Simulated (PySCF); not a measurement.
Gas-phase reaction: HgI₂ + 2 H → Hg + 2 HI

Method: PySCF energies plus ideal-gas RRHO corrections (1 bar). † marks an energy on the PBE0/def2-TZVP geometry and frequencies. Open shells (unrestricted): H (multiplicity 2); the rest are closed-shell singlets. Hg, I: scalar-relativistic def2 core potential, no spin-orbit coupling.

ωB97M-V/def2-TZVP† gives ΔH°(298 K) = -302 kJ.

### Question
What do BLYP/def2-TZVP†, HF/def2-TZVP†, ωB97X-V/def2-TZVP† give?

### Answer
BLYP/def2-TZVP†: -362 kJ; HF/def2-TZVP†: -215 kJ; ωB97X-V/def2-TZVP†: -296 kJ. For scale, ΔH°(298 K) is -302 kJ at this level, -296 kJ at ωB97X-V/def2-TZVP†, and runs from -362 to -215 kJ over the 17 levels computed.
